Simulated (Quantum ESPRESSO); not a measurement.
# Electric field gradients in CaPbI4

```xyz
6
Lattice="7.3146 0.0000 0.0000 0.0000 4.5718 0.0000 -0.0293 0.0000 7.9837" Properties=species:S:1:pos:R:3 pbc="T T T"
Ca    -0.0147     2.2859     3.9918
Pb     0.0000     0.0000     0.0000
I      1.7710     0.0000     2.7275
I      5.5144     0.0000     5.2562
I      1.8005     2.2859     6.5812
I      5.4848     2.2859     1.4025
```
Geometry: a computed entry of the Materials Project; it was not checked against measured cells. It is CaPbI4 in P2/m; whether this form has been observed was not checked. Stability against distortions was not tested. The layers lie 3.7 Å apart; this gap hangs on dispersion, and neither it nor the stacking was checked against the measured crystal.

Computed: field gradients by PBE PAW (JTH datasets; density from pw.x of a modified build of Quantum ESPRESSO, gradients reconstructed from it by a script), 20 Ha, k-mesh 3×5×3 through Γ.

| site | site symmetry | Vzz (10²¹ V/m²) | η_Q | ∣C_Q∣ (MHz) |
|---|---|---|---|---|
| Ca (atom 1) | 2/m | 0.29 | 0.60 | 0.28 (⁴³Ca) |
| Pb (atom 2) | 2/m | 1.94 | 0.06 | – |
| I1 (atoms 3, 4) | m | 9.60 | 0.41 | 162 (¹²⁷I) |
| I2 (atoms 5, 6) | m | -9.54 | 0.23 | 160 (¹²⁷I) |

Quadrupole moments taken as inputs (sizes, barn, from the tables of PySCF and pymatgen): ⁴³Ca 0.0408, ¹²⁷I 0.696.

Principal values are ordered |Vxx| ≤ |Vyy| ≤ |Vzz|, η = (Vxx − Vyy)/Vzz, and C_Q = eQVzz/h is given by its size. Cores are frozen. Ca, Pb, I had no test against all-electron runs. Spin–orbit coupling is left out, a limit on Pb, I.
